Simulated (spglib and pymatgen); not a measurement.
Space group P4/nmm, origin choice 1 (No. 129); a = b = 4.032 Å, c = 7.722 Å, α = β = γ = 90.00°

```tsv
atom	site	symmetry	x	y	z
Dy	2c	4mm	0.0000	0.5000	0.3478
Ti	2a	-4m2	0.0000	0.0000	0.0000
Ge	2c	4mm	0.5000	0.0000	0.2425
```

Question: Generate every atomic position in the conventional cell.

Answer: 6 atoms, in fractional coordinates:

```tsv
atom	x	y	z
Dy	0.0000	0.5000	0.3478
Dy	0.5000	0.0000	0.6522
Ti	0.0000	0.0000	0.0000
Ti	0.5000	0.5000	0.0000
Ge	0.0000	0.5000	0.7575
Ge	0.5000	0.0000	0.2425
```

The structure is the DFT-relaxed one (GGA, GGA+U or r2SCAN) of Materials Project entry mp-20626. Worked out with spglib and pymatgen to 0.01 Å.
